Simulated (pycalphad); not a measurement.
Computed with pycalphad from the COST 507 light-alloy database (1999), at 1 atm. The database dates from 1999; later assessments differ in places, in temperatures and in the compounds included. Diffusion is slow at the low end, where real alloys seldom reach equilibrium.

### Question
How does the equilibrium phase assembly of Mn-4.31Al (wt.%) change on cooling from 1650 K to 530 K?

### Answer
```
T (K)   phases above  phases below
------  ------------  ------------
1566.9        liquid  bcc + liquid
1561.8  bcc + liquid           bcc
1352.3           bcc     bcc + fcc
1337.4     bcc + fcc           fcc
1330.1           fcc    β-Mn + fcc
1329.5    β-Mn + fcc          β-Mn
759.0           β-Mn   α-Mn + β-Mn
579.2    α-Mn + β-Mn          α-Mn
```
Changes were sought between steps of 40 K, so a narrower field can be missed.
